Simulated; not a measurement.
This concerns the energy of the free Ti(0001) sheet (cell A) over Ti (hcp, P6₃/mmc). Reaction: 2 Ti (hcp) → cell A. The sign is products less reactants. The value is per atom of the right-hand side.

Cell A: a sheet of composition Ti2 laid out as a (0001) plane of Ti (hcp, P6₃/mmc), 2 atoms, hexagonal cell of 2.94 Å (7.5 Å²), symmetry P-3m1 within 0.02 Å, 2.1 Å thick under 16 Å of vacuum, in-plane vectors held at the crystal's; planes from bottom to top: Ti × 2; all atoms within 0.5 Å of the crystal's sites, in a cell too small to show a reconstruction; a model cell; spin state with PBE: run without spin, k-point mesh 18×18×1.
```yaml
crystal:
  lattice:
    - [2.93958, 0.00000, 0.00000]
    - [1.46979, 2.54575, 0.00000]
    - [0.00000, 0.00000, 18.33739]
  atoms:
    - { symbol: Ti, position: [0.66667, 0.66667, 0.44377] }
    - { symbol: Ti, position: [0.00000, 0.00000, 0.55623] }
```

Reference: Ti (hcp, P6₃/mmc), 2 atoms in the cell, the relaxed perfect crystal repeated, atoms not moved again; spin state with PBE: run without spin, k-point mesh 18×18×10 on the run's own vectors.

Computed with an electronic-structure code (plane waves, PAW), its PAW set soft_1, cutoff 420 eV, 500 eV for r2SCAN. The structures are at rest with PBE, within the held lattices; other levels are single points on them. Neutral cells; Fermi-Dirac smearing of at most 0.10 eV in the solids, energies taken to zero width. The lattices are those relaxed with PBE or held as stated, so at other levels the solids can be strained, which adds to the spread. A dispersion term (D3(BJ), or D4 for r2SCAN) was computed beside these levels and is taken off wherever the name lacks it. Space groups of crystals are read within 0.01 Å. Nuclei at rest; no vibrational terms. Cell A has symmetry P-3m1 within 0.02 Å and got no random move, so less symmetric positions, which may lie lower, weren't tried.

**Question.** What value does PBE give?

**Answer.** 866 meV/atom, for 2 Ti (hcp) → cell A.

**Question.** List the value at the remaining levels and say how far they part.

**Answer.** 
```
Functional  value (meV/atom)  less PBE
----------  ----------------  --------
r2SCAN                   968       102
```

The levels shown span 102 meV/atom, from PBE (866) to r2SCAN (968).

The program is a quantum-chemistry and plane-wave code.
